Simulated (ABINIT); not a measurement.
# How far to go with the SCF threshold: LiF (I4mm, 2 atoms in the cell)

```
CELL_PARAMETERS angstrom
      0.00000     2.02104     2.02104
      2.02104     0.00000     2.02104
      2.02104     2.02104     0.00000
ATOMIC_POSITIONS crystal
  Li 0.01237 0.01237 0.98763
  F  0.50000 0.50000 0.50000
```

Computed with PBE, norm-conserving pseudopotentials (PseudoDojo nc-sr-05 PBE standard) (plane waves; ABINIT).

Base settings: pseudos = [Li.upf, F.upf]; ecut = 42 Ha; ixc = 11; occopt = 3; tsmear = 0.05 eV; ngkpt = 7 7 7; nshiftk = 1; shiftk = 0 0 0; potentials = PseudoDojo nc-sr-05 PBE standard; nband = 10.

In this ladder: tolvrs = default.

The mesh stays at the base's, so the ladder's end is converged at best in this setting alone.

Only quantities that move along the ladder and can be compared are tabulated.

The count of work is k-points × plane waves × bands × iterations; it is no time. 

The starting cell has typed, rounded lattice constants, without a prior relaxation at this level. Its lattice was rescaled by up to half a per cent. One atom was moved a little off its site on purpose.

| toldfe | pressure (GPa) | count of work / last |
|---|---|---|
| 0.0037 Ha | 0.98 | 0.29 |
| 0.00037 Ha | 1.08 | 0.35 |
| 3.7e-05 Ha | 1.08 | 0.35 |
| 3.7e-06 Ha | 1.08 | 0.35 |
| 3.7e-07 Ha | 1.08 | 0.41 |
| 3.7e-08 Ha | 1.08 | 0.41 |
| 3.7e-09 Ha | 1.08 | 0.47 |
| 3.7e-10 Ha | 1.08 | 0.47 |
| 3.7e-12 Ha | 1.08 | 0.59 |
| 3.7e-14 Ha | 1.08 | 1.0 |

Coarsest toldfe that holds the pressure within 0.05 GPa of the last step, with all finer ones: 0.00037 Ha, at 0.35 of the last step's count of work; the step before is off by 0.10 GPa.
